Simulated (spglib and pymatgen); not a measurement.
NiTe₂ structure problem

```yaml
crystal:
  lattice:
    - [6.38434, 0.00000, 0.00000]
    - [0.00000, 6.38434, 0.00000]
    - [0.00000, 0.00000, 6.38434]
  atoms:
    - { symbol: Ni, position: [0.50000, 0.50000, 0.00000] }
    - { symbol: Ni, position: [0.00000, 0.50000, 0.50000] }
    - { symbol: Ni, position: [0.00000, 0.00000, 0.00000] }
    - { symbol: Ni, position: [0.50000, 0.00000, 0.50000] }
    - { symbol: Te, position: [0.13479, 0.86521, 0.36521] }
    - { symbol: Te, position: [0.86521, 0.13479, 0.63479] }
    - { symbol: Te, position: [0.36521, 0.13479, 0.86521] }
    - { symbol: Te, position: [0.63479, 0.86521, 0.13479] }
    - { symbol: Te, position: [0.63479, 0.63479, 0.63479] }
    - { symbol: Te, position: [0.36521, 0.36521, 0.36521] }
    - { symbol: Te, position: [0.86521, 0.36521, 0.13479] }
    - { symbol: Te, position: [0.13479, 0.63479, 0.86521] }
```

Q: Reduce this cell to its standard setting and name the space group.

A: Cubic, point group m-3, Pearson symbol cP12; the primitive cell holds 12 atoms. Sites, in one of the equivalent choices of origin:

Space group Pa-3 (No. 205); a = b = c = 6.384 Å, α = β = γ = 90.00°

```tsv
atom	site	symmetry	x	y	z
Ni	4a	.-3.	0.0000	0.0000	0.0000
Te	8c	.3.	0.3652	0.3652	0.3652
```

Structure: Materials Project mp-1102324, relaxed with DFT. (spglib and pymatgen; tolerance 0.01 Å.)
